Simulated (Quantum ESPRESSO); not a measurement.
A relaxation of the atoms of AlN (P3m1, 4 atoms in the cell) with Quantum ESPRESSO.

Computed with PBE, PseudoDojo standard norm-conserving (PBE) pseudopotentials (plane waves; Quantum ESPRESSO 7.5).

Input as run:

```fortran
&CONTROL
    calculation = 'relax'
    prefix = 'scf'
    outdir = './tmp'
    pseudo_dir = './'
    verbosity = 'high'
    forc_conv_thr = 3.9e-05
/
&SYSTEM
    ibrav = 0
    nat = 4
    ntyp = 2
    ecutwfc = 85
    occupations = 'smearing'
    smearing = 'fd'
    degauss = 0.0036749
/
&ELECTRONS
    conv_thr = 1.0d-8
/
&IONS
/
ATOMIC_SPECIES
Al    26.9815  Al.upf
N     14.0070  N.upf
ATOMIC_POSITIONS {crystal}
Al    0.66666667    0.33333333    0.53027200
Al    0.33333333    0.66666667    0.00000000
N     0.66666667    0.33333333    0.88200000
N     0.33333333    0.66666667    0.38200000
K_POINTS {automatic}
9 9 5  0 0 0
CELL_PARAMETERS {angstrom}
   1.54722491    -2.67987215     0.00000000
   1.54722491     2.67987215     0.00000000
   0.00000000     0.00000000     4.95510000
```

Output (repeated stretches shortened):

```
     Self-consistent Calculation

     iteration #  1     ecut=    85.00 Ry     beta= 0.70

---- Real-time Memory Report at c_bands before calling an iterative solver
            91 MiB given to the printing process from OS
            59 MiB allocation reported by mallinfo(arena+hblkhd)
------------------

     total energy              =     -50.64306349 Ry
     estimated scf accuracy    <       1.22760504 Ry

     iteration #  2     ecut=    85.00 Ry     beta= 0.70

---- Real-time Memory Report at c_bands before calling an iterative solver
           102 MiB given to the printing process from OS
   [... lines left out ...]

---- Real-time Memory Report at c_bands before calling an iterative solver
           110 MiB given to the printing process from OS
            77 MiB allocation reported by mallinfo(arena+hblkhd)
------------------

     total energy              =     -51.15320025 Ry
     estimated scf accuracy    <       0.00000001 Ry

     iteration # 13     ecut=    85.00 Ry     beta= 0.70

---- Real-time Memory Report at c_bands before calling an iterative solver
           110 MiB given to the printing process from OS
            77 MiB allocation reported by mallinfo(arena+hblkhd)
------------------
     End of self-consistent calculation

     the Fermi energy is     8.6390 ev

!    total energy              =     -51.15320025 Ry
     estimated scf accuracy    <          6.6E-11 Ry
     smearing contrib. (-TS)   =      -0.00000000 Ry
     internal energy E=F+TS    =     -51.15320025 Ry

     convergence has been achieved in  13 iterations

     Forces acting on atoms (cartesian axes, Ry/au):

     atom    1 type  1   force =     0.00000000    0.00000000   -0.17210453
     atom    2 type  1   force =     0.00000000    0.00000000    0.05104326
     atom    3 type  2   force =     0.00000000    0.00000000    0.07948537
     atom    4 type  2   force =     0.00000000    0.00000000    0.04157591

     Total force =     0.200679     Total SCF correction =     0.000005

     BFGS Geometry Optimization
   [... lines left out ...]
     the Fermi energy is     8.7709 ev
!    total energy              =     -51.17532688 Ry
     Total force =     0.000041     Total SCF correction =     0.000010
     bfgs converged in   6 scf cycles and   5 bfgs steps
     Final energy             =     -51.1753268776 Ry
   [... lines left out ...]

     File ./tmp/scf.bfgs deleted, as requested
Begin final coordinates

ATOMIC_POSITIONS (crystal)
Al               0.6666666700        0.3333333300        0.5075926579
Al               0.3333333300        0.6666666700        0.0075972978
N                0.6666666700        0.3333333300        0.8895406737
N                0.3333333300        0.6666666700        0.3895413705
End final coordinates

   JOB DONE.
```

The run converged.  The full log also holds: “SCF correction compared to forces is large: reduce conv_thr to get better values”.

Summary of the result:
| Property | Value |
|---|---|
| Free energy E − TS | -696.2758 eV |
| Top of the valence band (on the code's own zero) | 7.32 eV |
| Gap on the k-point mesh | 4.35 eV |
| Relaxation steps | 5 |

The starting cell has typed, rounded lattice constants, without a prior relaxation at this level. Its lattice was rescaled by up to half a per cent. For this run, on top of that: one atom moved by 0.15 angstrom. The relaxation keeps the symmetry of its start, so its end need not be a minimum.

Cost on one core of a shared machine: roughly 2 min.
